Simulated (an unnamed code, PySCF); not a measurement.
Reaction (SMILES): N#CC#N + H+ → N#CC#[NH+]
Geometries: B3LYP-D3(BJ)/def2-TZVP minima from the unnamed code. Unstable Hartree-Fock reference: N#CC#N, N#CC#[NH+].

Wanted: proton affinity (0 K, with B3LYP-D3(BJ) harmonic zero-point energies from PySCF), positive where the reaction releases energy, in kJ/mol. Cores are frozen in the correlated levels unless marked. No spin-orbit coupling. Non-relativistic. CBS(X,Y): correlation extrapolated as X^-3; Hartree-Fock from the larger set.

| level | program | proton affinity (kJ/mol) | minus last row |
|---|---|---|---|
| HF/cc-pVQZ | unnamed code | 653.1 | 5.7 |
| revPBE-D3(BJ)/def2-TZVPD | unnamed code + dftd3 | 665.6 | 18.2 |
| TPSS-D3(BJ)/def2-TZVPD | PySCF + dftd3 | 664.4 | 17.0 |
| B3LYP-D4/def2-TZVPD | unnamed code + dftd4 | 654.3 | 6.9 |
| PBE0-D3(BJ)/def2-TZVP | unnamed code + dftd3 | 656.9 | 9.5 |
| PBE0/def2-TZVP | unnamed code | 656.0 | 8.6 |
| TPSSh/def2-TZVPD | PySCF | 661.9 | 14.5 |
| HSE06-D4/def2-TZVPD | unnamed code + dftd4 | 655.8 | 8.4 |
| CAM-B3LYP-D3(BJ)/def2-TZVPD | unnamed code + dftd3 | 647.1 | -0.3 |
| CAM-B3LYP/def2-TZVPD | unnamed code | 646.3 | -1.1 |
| B2PLYP/def2-TZVPD | unnamed code | 647.2 | -0.2 |
| PBE-QIDH/def2-TZVPD | unnamed code | 649.1 | 1.7 |
| RPA@PBE/cc-pVTZ | unnamed code | 667.0 | 19.6 |
| MP2/cc-pwCVTZ | unnamed code | 645.5 | -1.9 |
| CCSD/cc-pVDZ | unnamed code | 653.5 | 6.1 |
| CCSD/cc-pwCVTZ | unnamed code | 652.7 | 5.3 |
| CCSD/cc-pVQZ | unnamed code | 651.3 | 3.9 |
| CCSD(T)/6-31G | unnamed code | 671.1 | 23.7 |
| CCSD(T)/cc-pVTZ | unnamed code | 653.4 | 6.0 |
| CCSD(T)/cc-pVQZ | unnamed code | 649.9 | 2.5 |
| CCSD(T)/CBS(cc-pVTZ,cc-pVQZ) | unnamed code | 647.4 | 0.0 |
